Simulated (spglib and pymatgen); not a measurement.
Film: Lu3InN, Pm-3m (No. 221), a = b = c = 4.6483 Å, α = β = γ = 90.00°.

Substrate: GaN, P6₃mc (No. 186), a = b = 3.1889 Å, c = 5.1924 Å, α = β = 90.00°, γ = 120.00°; face (001).

**Question.** How well do low-index faces of Lu3InN match GaN (001)? Give a small common cell within about 3 % in length and 1 % in angle.

**Answer.** Several could match; the one computed here: lattice matching after Zur and McGill, cells up to 250 Å², about 3 % in length and 1 % in angle, strain as put on the film; geometry alone, chemistry at the interface ignored.

```tsv
film face	film meshes	substrate meshes	area (Å²)	side 1 (Å)	side 2 (Å)	angle (°)	strain 1 (%)	strain 2 (%)
(001)	5	12	105.7	6.38	16.87	79.1	-3.0	+0.7
(110)	6	20	176.1	11.05	15.94	90.0	-3.0	-1.0
(111)	1	4	35.2	6.38	6.38	60.0	-3.0	-3.0
(211)	2	12	105.7	6.38	16.57	90.0	-3.0	+2.9
```

GaN: Structure: Materials Project mp-804, relaxed with DFT.

Structure: Materials Project mp-11733, relaxed with DFT. (spglib and pymatgen; tolerance 0.01 Å.)
